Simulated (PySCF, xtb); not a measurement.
C4H6ClF, SMILES C=C(Cl)[C@H](C)F.

GFN2-xTB (xtb) at its own geometry gives an orbital gap of 4.83 eV and a dipole moment of 0.92 D.

Coordinates come from a ωB97X-D3(BJ)/def2-SVP optimisation. The structure was generated by enumeration; whether it is a known compound was not checked. Other conformers were not sampled.

Q: What does PBE0/def2-TZVP run with PySCF give? (The exact figures need the calculation; the answer reports its results.)

A: gap 7.26 eV (levels -7.53 and -0.27 eV), dipole 0.59 D.
